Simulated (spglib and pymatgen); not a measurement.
Space group Pbam (No. 55); a = 8.915 Å, b = 11.210 Å, c = 3.469 Å, α = β = γ = 90.00°

```csv
atom,site,symmetry,x,y,z
Sc,4h,..m,0.3177,0.4144,0.5000
Sc,4h,..m,0.4446,0.1250,0.5000
B,4g,..m,0.1038,0.4718,0.0000
B,4g,..m,0.1313,0.3187,0.0000
B,4g,..m,0.0541,0.0636,0.0000
B,4g,..m,0.4798,0.2867,0.0000
B,4g,..m,0.2524,0.0777,0.0000
B,4g,..m,0.2959,0.2371,0.0000
Ir,4h,..m,0.1402,0.1800,0.5000
```

Primitive lattice vectors (Å):
```
 8.9154   0.0000   0.0000
 0.0000  11.2104   0.0000
 0.0000   0.0000   3.4694
```

### Question
Compute the reciprocal basis b1, b2, b3 (a_i·b_j = 2π δ_ij).

### Answer
rows in 1/Å:
```
0.7048  0.0000  0.0000
0.0000  0.5605  0.0000
0.0000  0.0000  1.8111
```

Zone volume 0.7154 Å⁻³.

### Question
Reduce the Γ-centred 5×4×13 Monkhorst–Pack mesh by symmetry and time reversal: how many points are left?

### Answer
63 of 260.

Coordinates from mp-1209019 of the Materials Project (computed, not measured). Analysis: spglib and pymatgen, 0.01 Å.
